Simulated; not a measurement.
**Hyperfine shifts in LiMnSi2O6 from spin-polarised DFT**

Aim: the shifts that the unpaired electrons of Mn give to the NMR lines of 7Li, 29Si and 17O in LiMnSi2O6 at 320 K.

Calculated with an electronic-structure code; DFT, PBEsol+U, plane-wave PAW, default files (PAW set soft_2), collinear spin, scalar-relativistic.

### 1. Set-up

Symmetry: C2/c, No. 15, monoclinic system. Conventional cell: a = 10.041 Å, b = 8.896 Å, c = 5.325 Å, α = 90.00°, β = 112.58°, γ = 90.00°. Nearest to Mn lie 6 O at 1.92 to 2.32 Å. Si has 4 O at 1.61 to 1.67 Å nearest. Nearest to O lie 1 Si at 1.67 Å and 2 Mn at 1.92 to 2.32 Å and 1 Li at 2.05 Å. Nearest to O lie 1 Si at 1.61 Å and 1 Mn at 1.99 Å and 1 Li at 2.07 Å. O has 2 Si at 1.63 to 1.64 Å nearest. Li has 4 O at 2.05 to 2.07 Å nearest. Farther neighbours and most contacts between anions are not listed.

The cell is a computed entry of the Materials Project; it need not be the form that is stable at ambient conditions. The atoms were relaxed beforehand at this level of theory at fixed cell, with all moments parallel.

### 2. Saturated spin state

With all Mn moments parallel, the spin density at each nucleus is that of the fully magnetised paramagnet. A Hubbard U holds the open shell closer to the ion than the plain functional does, which changes how much spin reaches the ligands.

input.yaml

```yaml
crystal:
  lattice:
    - [5.0204760077, -4.4479232068, 0.0]
    - [5.0204760077, 4.4479232068, 0.0]
    - [-2.0443285428, 0.0, 4.9164062021]
  atoms:
    - { symbol: Mn, position: [0.1070074271, 0.8929925729, 0.75], spin: 4.0 }
    - { symbol: Mn, position: [0.8929925729, 0.1070074271, 0.25], spin: 4.0 }
    - { symbol: Si, position: [0.6139193049, 0.7974088341, 0.7419045961] }
    - { symbol: Si, position: [0.7974088341, 0.6139193049, 0.2419045961] }
    - { symbol: Si, position: [0.2025911659, 0.3860806951, 0.7580954039] }
    - { symbol: Si, position: [0.3860806951, 0.2025911659, 0.2580954039] }
    - { symbol: O, position: [0.7946042509, 0.9769439452, 0.867917306] }
    - { symbol: O, position: [0.3767685614, 0.8854018102, 0.6601717938] }
    - { symbol: O, position: [0.9769439452, 0.7946042509, 0.367917306] }
    - { symbol: O, position: [0.647278123, 0.6589318868, 0.959360714] }
    - { symbol: O, position: [0.1145981898, 0.6232314386, 0.8398282062] }
    - { symbol: O, position: [0.6589318868, 0.647278123, 0.459360714] }
    - { symbol: O, position: [0.3410681132, 0.352721877, 0.540639286] }
    - { symbol: O, position: [0.8854018102, 0.3767685614, 0.1601717938] }
    - { symbol: O, position: [0.352721877, 0.3410681132, 0.040639286] }
    - { symbol: O, position: [0.0230560548, 0.2053957491, 0.632082694] }
    - { symbol: O, position: [0.6232314386, 0.1145981898, 0.3398282062] }
    - { symbol: O, position: [0.2053957491, 0.0230560548, 0.132082694] }
    - { symbol: Li, position: [0.2470177835, 0.7529822165, 0.25] }
    - { symbol: Li, position: [0.7529822165, 0.2470177835, 0.75] }
magnetization:
  spin_polarized: true
kpoints:
  mp_grid: { grid: [3, 3, 4] }
scf:
  lower_state_search: "off"
  occupations: { method: fermi_dirac, width: 0.02 }
hamiltonian:
  xc: pbesol
  hubbard: [{ species: Mn, l: d, u_eff: 3.9 }]
output:
  efg:
    contact_densities: true
    quadrupole_moments_barn: { Mn: 0.33, O: -0.02558, Li: -0.0401 }
  forces: false
  write_density: true
  write_potential: true
  elf: true
  volumetric_format: npy
```

Command:

```
> dft run input.yaml --threads 4 --pin off --max-ram 16384MiB --backend cpu --events-out ev --progress --plain --runs-dir out
```

Numbers of over 12 decimals in the logs are rounded to 6 here.

What it wrote:

```text
[a pick of lines, long numbers rounded; other set-up, energy and force rows are left out]
Functional definition: PBEsol
Crystal: 20 atoms, lattice volume = 219.574 Å³
Basis set: ecut = 420 eV, 4283 PW (Γ)
Symmetry: 4 space group operations
Magnetic group: BNS 15.85 (UNI 92), of the structure as read, at distance tolerance 6.0e-5 Å
k-points: 14 of 36
Functional: x = pbesol(κ = 0.804, μ = 0.123457), c = pbesol(β = 0.046)
SCF iter   1: F=—  HF=-17402.326345 eV  |F-HF|=—  |Δ(HF+E_count)|=         —  Δρ=2.87e-1 (↑1.26e-1 ↓2.87e-1)  dr2=5.59e2  dr2_m=1.64e1  M=3.080 μB ∫|m|=3.928 μB  β_m=0.30  ethr=3.10e-3  ⟨swp⟩=6.2  Hψ=10052  notcnv=0  defer=55
preconditioner: auto → Kerker (q_TF=auto, 2.480 Å⁻¹)  [metal: Δε(μ)=0.005 eV  Ē_g=14.874 eV  σ=0.020 eV  W_gap=0.07  n_scr=52 (ndim 8)  ℏωp=25.6 eV  f_vac=0.000  D(μ)=22.55/eV (n_scr^D=296)]
SCF iter   2: F=—  HF=-17383.543830 eV  |F-HF|=—  |Δ(HF+E_count)|=    1.88e1  Δρ=8.39e-2 (↑8.39e-2 ↓7.99e-2)  dr2=4.03e1  dr2_m=7.66e-1  M=8.000 μB ∫|m|=8.323 μB  β_m=0.30  ethr=3.10e-3  ⟨swp⟩=4.4  Hψ=6913  notcnv=0  defer=414
preconditioner: auto → Resta (q_TF=auto, 2.480 Å⁻¹)  ε∞=3.7  [insulator: Δε(μ)=0.211 eV  Ē_g=15.656 eV  σ=0.020 eV  W_gap=0.99  n_scr=52 (ndim 8)  ℏωp=25.6 eV  f_vac=0.000  D(μ)=0.02/eV (n_scr^D=0)  ε∞_Penn≈3.7]
SCF iter   3: F=—  HF=-17375.820584 eV  |F-HF|=—  |Δ(HF+E_count)|=    7.72e0  Δρ=4.84e-2 (↑4.16e-2 ↓4.84e-2)  dr2=1.17e1  dr2_m=4.96e-1  M=8.000 μB ∫|m|=8.449 μB  β_m=0.30  ethr=3.10e-3  ⟨swp⟩=3.6  Hψ=4987  notcnv=0  defer=424
SCF iter   4: F=—  HF=-17374.087014 eV  |F-HF|=—  |Δ(HF+E_count)|=    1.73e0  Δρ=2.65e-2 (↑2.13e-2 ↓2.65e-2)  dr2=2.64e0  dr2_m=4.12e-1  M=8.000 μB ∫|m|=8.564 μB  β_m=0.41  ethr=3.10e-3  ⟨swp⟩=3.1  Hψ=4849  notcnv=0  defer=441
SCF iter   5: F=—  HF=-17374.247072 eV  |F-HF|=—  |Δ(HF+E_count)|=   1.60e-1  Δρ=1.41e-2 (↑1.04e-2 ↓1.41e-2)  dr2=6.83e-1  dr2_m=1.11e-1  M=8.000 μB ∫|m|=8.574 μB  β_m=0.57  ethr=2.13e-3  ⟨swp⟩=2.6  Hψ=4054  notcnv=0  defer=441
SCF iter   6: F=—  HF=-17374.443225 eV  |F-HF|=—  |Δ(HF+E_count)|=   1.96e-1  Δρ=3.50e-3 (↑3.50e-3 ↓3.13e-3)  dr2=6.92e-2  dr2_m=2.60e-3  M=8.000 μB ∫|m|=8.567 μB  β_m=0.58  ethr=5.51e-4  ⟨swp⟩=3.2  Hψ=4091  notcnv=0  defer=441
SCF iter   7: F=—  HF=-17374.440384 eV  |F-HF|=—  |Δ(HF+E_count)|=   2.84e-3  Δρ=1.61e-3 (↑1.61e-3 ↓8.92e-4)  dr2=1.35e-2  dr2_m=1.13e-3  M=8.000 μB ∫|m|=8.546 μB  β_m=0.68  ethr=5.58e-5  ⟨swp⟩=2.1  Hψ=4164  notcnv=0  defer=449
SCF iter   8: F=—  HF=-17374.443706 eV  |F-HF|=—  |Δ(HF+E_count)|=   3.32e-3  Δρ=5.57e-4 (↑3.67e-4 ↓5.57e-4)  dr2=1.88e-3  dr2_m=1.08e-4  M=8.000 μB ∫|m|=8.536 μB  β_m=0.84  ethr=1.09e-5  ⟨swp⟩=2.5  Hψ=3236  notcnv=0  defer=449
SCF iter   9: F=—  HF=-17374.445214 eV  |F-HF|=—  |Δ(HF+E_count)|=   1.51e-3  Δρ=4.60e-4 (↑4.60e-4 ↓4.08e-4)  dr2=1.28e-3  dr2_m=1.73e-5  M=8.000 μB ∫|m|=8.526 μB  β_m=0.68  ethr=1.52e-6  ⟨swp⟩=2.0  Hψ=3554  notcnv=0  defer=449
SCF iter  10: F=—  HF=-17374.445040 eV  |F-HF|=—  |Δ(HF+E_count)|=   1.74e-4  Δρ=1.36e-4 (↑1.36e-4 ↓5.68e-5)  dr2=5.37e-5  dr2_m=4.72e-6  M=8.000 μB ∫|m|=8.523 μB  β_m=0.80  ethr=1.03e-6  ⟨swp⟩=2.0  Hψ=3143  notcnv=0  defer=449
SCF iter  11: F=—  HF=-17374.445045 eV  |F-HF|=—  |Δ(HF+E_count)|=   5.46e-6  Δρ=5.99e-5 (↑5.99e-5 ↓2.08e-5)  dr2=1.06e-5  dr2_m=1.08e-6  M=8.000 μB ∫|m|=8.522 μB  β_m=0.90  ethr=4.33e-8  ⟨swp⟩=2.0  Hψ=3038  notcnv=0  defer=449
SCF iter  12: F=—  HF=-17374.445047 eV  |F-HF|=—  |Δ(HF+E_count)|=   1.99e-6  Δρ=2.10e-5 (↑2.10e-5 ↓1.48e-5)  dr2=1.81e-6  dr2_m=3.24e-8  M=8.000 μB ∫|m|=8.522 μB  β_m=0.76  ethr=8.52e-9  ⟨swp⟩=2.0  Hψ=3627  notcnv=0  defer=449
SCF iter  13: F=—  HF=-17374.445047 eV  |F-HF|=—  |Δ(HF+E_count)|=   4.32e-7  Δρ=7.05e-6 (↑7.05e-6 ↓3.65e-6)  dr2=1.59e-7  dr2_m=2.62e-8  M=8.000 μB ∫|m|=8.522 μB  β_m=0.84  ethr=1.46e-9  ⟨swp⟩=2.1  Hψ=3614  notcnv=0  defer=449
SCF iter  14: F=-17374.445047 eV  HF=-17374.445047 eV  |F-HF|=3.60e-8  |Δ(HF+E_count)|=   6.17e-8  Δρ=2.98e-6 (↑2.98e-6 ↓2.51e-6)  dr2=5.25e-8  dr2_m=6.41e-10  M=8.000 μB ∫|m|=8.522 μB  ethr=8.06e-11  ⟨swp⟩=12.6  Hψ=11023  notcnv=0
SCF 1 converged in 14 iterations: F = -17374.445047 eV  dr2 = 5.25e-8
SCF converged after 14 iterations
Magnetization: 8.0000 μB (66.0000 up, 58.0000 down)
Absolute magnetization: 8.5377 μB (∫|ρ↑−ρ↓|, with the PAW one-centre terms)
Per-site moments (μB) at R_I (Å): [(3.380350, 0.791565), (3.380350, 0.791565), (0.00330486, 0.664041), (0.00330486, 0.664041), (0.00330486, 0.664041), (0.00330486, 0.664041), (-0.029393, 0.688890), (0.020372, 0.664041), (-0.029393, 0.688890), (-0.00480744, 0.674347), (0.020372, 0.664041), (-0.00480744, 0.674347), (-0.00480744, 0.674347), (0.020372, 0.664041), (-0.00480744, 0.674347), (-0.029393, 0.688890), (0.020372, 0.664041), (-0.029393, 0.688890), (0.00117271, 0.843835), (0.00117271, 0.843835)]
Free energy (F): -17374.445047 eV
Fermi energy:    5.971472 eV
--- PAW observables at the nuclei: V_zz in 10²¹ V/m², potentials from the cell's mean, atoms counted from 1 ---
  atom   1  Mn V_zz =    +4.371617   η = 0.3063   by run symmetry: allowed   C_q = +34.8827 MHz
            electrostatic potential = -3024.278602 V   contact ρ = 87586.839200 e/Å³   contact ρ_s (e/Å³): all electrons -3.559267, valence +5.059057
  atom   2  Mn V_zz =    +4.371617   η = 0.3063   by run symmetry: allowed   C_q = +34.8827 MHz
            electrostatic potential = -3024.278602 V   contact ρ = 87586.839200 e/Å³   contact ρ_s (e/Å³): all electrons -3.559267, valence +5.059057
  atom   3  Si V_zz =    -2.542629   η = 0.4553   by run symmetry: allowed
            electrostatic potential = -1357.062116 V   contact ρ = 12752.962150 e/Å³   contact ρ_s (e/Å³): all electrons +0.251965, valence +0.253131
  atom   4  Si V_zz =    -2.542629   η = 0.4553   by run symmetry: allowed
            electrostatic potential = -1357.062116 V   contact ρ = 12752.962150 e/Å³   contact ρ_s (e/Å³): all electrons +0.251965, valence +0.253131
  atom   5  Si V_zz =    -2.542629   η = 0.4553   by run symmetry: allowed
            electrostatic potential = -1357.062116 V   contact ρ = 12752.962150 e/Å³   contact ρ_s (e/Å³): all electrons +0.251965, valence +0.253131
  atom   6  Si V_zz =    -2.542629   η = 0.4553   by run symmetry: allowed
            electrostatic potential = -1357.062116 V   contact ρ = 12752.962150 e/Å³   contact ρ_s (e/Å³): all electrons +0.251965, valence +0.253131
  atom   7  O  V_zz =    -6.355342   η = 0.7594   by run symmetry: allowed   C_q = +3.9309 MHz
            electrostatic potential = -620.386611 V   contact ρ = 2142.250714 e/Å³   contact ρ_s (e/Å³): all electrons +0.228584, valence +0.164015
  atom   8  O  V_zz =    +6.882343   η = 0.2711   by run symmetry: allowed   C_q = -4.2569 MHz
            electrostatic potential = -621.372998 V   contact ρ = 2141.957198 e/Å³   contact ρ_s (e/Å³): all electrons +0.380109, valence +0.412419
  atom   9  O  V_zz =    -6.355342   η = 0.7594   by run symmetry: allowed   C_q = +3.9309 MHz
            electrostatic potential = -620.386611 V   contact ρ = 2142.250714 e/Å³   contact ρ_s (e/Å³): all electrons +0.228584, valence +0.164015
  atom  10  O  V_zz =    +8.988746   η = 0.1580   by run symmetry: allowed   C_q = -5.5597 MHz
            electrostatic potential = -620.662862 V   contact ρ = 2140.359546 e/Å³   contact ρ_s (e/Å³): all electrons +0.031824, valence +0.021068
  atom  11  O  V_zz =    +6.882343   η = 0.2711   by run symmetry: allowed   C_q = -4.2569 MHz
            electrostatic potential = -621.372998 V   contact ρ = 2141.957198 e/Å³   contact ρ_s (e/Å³): all electrons +0.380109, valence +0.412419
  atom  12  O  V_zz =    +8.988746   η = 0.1580   by run symmetry: allowed   C_q = -5.5597 MHz
            electrostatic potential = -620.662862 V   contact ρ = 2140.359546 e/Å³   contact ρ_s (e/Å³): all electrons +0.031824, valence +0.021068
  atom  13  O  V_zz =    +8.988746   η = 0.1580   by run symmetry: allowed   C_q = -5.5597 MHz
            electrostatic potential = -620.662862 V   contact ρ = 2140.359546 e/Å³   contact ρ_s (e/Å³): all electrons +0.031824, valence +0.021068
  atom  14  O  V_zz =    +6.882343   η = 0.2711   by run symmetry: allowed   C_q = -4.2569 MHz
            electrostatic potential = -621.372998 V   contact ρ = 2141.957198 e/Å³   contact ρ_s (e/Å³): all electrons +0.380109, valence +0.412419
  atom  15  O  V_zz =    +8.988746   η = 0.1580   by run symmetry: allowed   C_q = -5.5597 MHz
            electrostatic potential = -620.662862 V   contact ρ = 2140.359546 e/Å³   contact ρ_s (e/Å³): all electrons +0.031824, valence +0.021068
  atom  16  O  V_zz =    -6.355342   η = 0.7594   by run symmetry: allowed   C_q = +3.9309 MHz
            electrostatic potential = -620.386611 V   contact ρ = 2142.250714 e/Å³   contact ρ_s (e/Å³): all electrons +0.228584, valence +0.164015
  atom  17  O  V_zz =    +6.882343   η = 0.2711   by run symmetry: allowed   C_q = -4.2569 MHz
            electrostatic potential = -621.372998 V   contact ρ = 2141.957198 e/Å³   contact ρ_s (e/Å³): all electrons +0.380109, valence +0.412419
  atom  18  O  V_zz =    -6.355342   η = 0.7594   by run symmetry: allowed   C_q = +3.9309 MHz
            electrostatic potential = -620.386611 V   contact ρ = 2142.250714 e/Å³   contact ρ_s (e/Å³): all electrons +0.228584, valence +0.164015
  atom  19  Li V_zz =    -0.183331   η = 0.3565   by run symmetry: allowed   C_q = +0.1778 MHz
            electrostatic potential = -169.007173 V   contact ρ = 92.906272 e/Å³   contact ρ_s (e/Å³): all electrons +0.019460, valence +0.019150
  atom  20  Li V_zz =    -0.183331   η = 0.3565   by run symmetry: allowed   C_q = +0.1778 MHz
            electrostatic potential = -169.007173 V   contact ρ = 92.906272 e/Å³   contact ρ_s (e/Å³): all electrons +0.019460, valence +0.019150
--- Band table (eV; the first three rows and the last of 28) ---
  k-point 0 ↑: bands = ["-75.6873", "-75.6862", "-44.7476", "-44.7397", "-44.4049", "-44.4015", "-44.3669", "-44.3612", "-37.2117", "-37.2117", "-14.2761", "-13.9558", "-12.6551", "-12.6513", "-12.6364", "-12.5977", "-12.5815", "-12.1828", "-11.8017", "-11.7670", "-11.5720", "-11.5253", "-3.4030", "-3.3334", "-1.8986", "-0.9022", "-0.7941", "-0.7160", "-0.5410", "-0.3348", "-0.1295", "-0.0575", "0.0246", "0.1996", "0 [...]
  k-point 1 ↑: bands = ["-75.6872", "-75.6864", "-44.7464", "-44.7408", "-44.4046", "-44.4021", "-44.3659", "-44.3619", "-37.2117", "-37.2117", "-14.1070", "-13.8446", "-13.0778", "-13.0594", "-12.5826", "-12.4473", "-12.3431", "-12.2101", "-11.7544", "-11.7064", "-11.5980", "-11.5419", "-3.0768", "-2.9715", "-1.9212", "-1.3052", "-0.9497", "-0.7535", "-0.4039", "-0.3501", "-0.0857", "-0.0751", "0.0147", "0.1472", "0 [...]
  k-point 2 ↑: bands = ["-75.6868", "-75.6868", "-44.7436", "-44.7436", "-44.4035", "-44.4035", "-44.3637", "-44.3637", "-37.2117", "-37.2117", "-13.6491", "-13.6491", "-13.5278", "-13.5278", "-12.4504", "-12.4504", "-12.2740", "-12.2740", "-11.6571", "-11.6571", "-11.6119", "-11.6119", "-2.3948", "-2.3948", "-2.1184", "-2.1184", "-0.8739", "-0.8739", "-0.3769", "-0.3769", "-0.1297", "-0.1297", "0.0840", "0.0840", "0 [...]
  k-point 13 ↓: bands = ["-71.3854", "-71.3854", "-40.9726", "-40.9726", "-39.9878", "-39.9878", "-39.8970", "-39.8970", "-37.2087", "-37.2087", "-13.6006", "-13.6006", "-13.5494", "-13.5494", "-12.4561", "-12.4561", "-12.2802", "-12.2802", "-11.6323", "-11.6323", "-11.4939", "-11.4939", "-2.1665", "-2.1665", "-2.0254", "-2.0254", "-0.2849", "-0.2849", "-0.0678", "-0.0678", "0.8585", "0.8585", "1.0106", "1.0106", "1. [...]
Occupation matrices written to <dir>
```

Wall time 16 s (4 threads of Arm Neoverse V2, shared host); peak memory 1.1 GiB; 56 s of CPU time.

The cell holds 8.00 μB on 2 Mn, so S = 2.00. The contact field is B = (2μ₀/3) μB ρ_s, 7.769 T for 1 e/Å³, and A_iso = γB/(2πS) sums over all ions. The valence part leaves out the polarisation of the shells that the files keep in the core (H has none; for Li and Na most or all inner electrons count as valence):

| site | atom | atoms in cell | links to Mn | field (T) | valence part (T) | A_iso (MHz) |
| --- | --- | --- | --- | --- | --- | --- |
| Li | 19 | 2 | 3 Mn through links of 92 to 96° (6) | 0.151 | 0.149 | 1.25 |
| Si | 3 | 4 | 3 Mn through links of 118 to 123° (2) and 141° (1) | 1.96 | 1.97 | -8.29 |
| O(1) | 7 | 4 | bonded to 2 Mn at 1.92 to 2.32 Å | 1.78 | 1.27 | -5.13 |
| O(2) | 8 | 4 | bonded to 1 Mn at 1.99 Å | 2.95 | 3.20 | -8.53 |
| O(3) | 10 | 4 | no Mn within 3.2 Å | 0.247 | 0.164 | -0.714 |

Spin density in the ab plane of the conventional cell at fractional z = 0.242, with atoms of Mn and Si and Li within 0.2 Å of it.

Values in e/Å³, 13 rows by 16 columns, each cell a mean:
```
1.6 0.2 0.0 0.0 0.0 0.0 0.0 0.0 0.0 0.0 0.0 0.0 0.0 0.0 0.1 1.2
4.0 0.3 0.0 0.0 0.0 0.0 0.0 0.0 0.0 0.0 0.0 0.0 0.0 0.0 0.2 2.8
0.4 0.0 0.0 0.0 0.0 0.0 0.0 0.0 0.0 0.0 0.0 0.0 0.0 0.0 0.0 0.3
0.0 0.0 0.0 0.0 0.0 0.0 0.0 0.0 0.0 0.0 0.0 0.0 0.0 0.0 0.0 0.0
0.0 0.0 0.0 0.0 0.0 0.0 0.0 0.0 0.0 0.0 0.0 0.0 0.0 0.0 0.0 0.0
0.0 0.0 0.0 0.0 0.0 0.0 0.0 0.0 0.0 0.0 0.0 0.0 0.0 0.0 0.0 0.0
0.0 0.0 0.0 0.0 0.0 0.0 0.0 0.2 0.3 0.1 0.0 0.0 0.0 0.0 0.0 0.0
0.0 0.0 0.0 0.0 0.0 0.0 0.2 2.7 3.8 0.3 0.0 0.0 0.0 0.0 0.0 0.0
0.0 0.0 0.0 0.0 0.0 0.0 0.1 1.3 1.8 0.1 0.0 0.0 0.0 0.0 0.0 0.0
0.0 0.0 0.0 0.0 0.0 0.0 0.0 0.0 0.1 0.0 0.0 0.0 0.0 0.0 0.0 0.0
0.0 0.0 0.0 0.0 0.0 0.0 0.0 0.0 0.0 0.0 0.0 0.0 0.0 0.0 0.0 0.0
0.0 0.0 0.0 0.0 0.0 0.0 0.0 0.0 0.0 0.0 0.0 0.0 0.0 0.0 0.0 0.0
0.1 0.0 0.0 0.0 0.0 0.0 0.0 0.0 0.0 0.0 0.0 0.0 0.0 0.0 0.0 0.0
```
Columns run along a (10.0 Å), rows up along b (8.9 Å), edges of the conventional cell, whose origin can differ from the input's. Atoms in or near the plane, at fractional coordinates: Mn at (0.00, 0.89), Mn at (0.50, 0.39), Si at (0.21, 0.59), Si at (0.71, 0.09), Si at (0.29, 0.09), Si at (0.79, 0.59), Li at (0.00, 0.25), Li at (0.50, 0.75).

(Part 1 of 2 ends here.)

[Logs are printed without paths, hosts, clocks, repeated set-up lines and the standing remarks that a program may print on its own settings, such as how far it seeks lower states.]

[Hosts, paths, dates, database ids (printed as entryN), source tags and the programs' standing remarks are cut or masked in the printed files.]
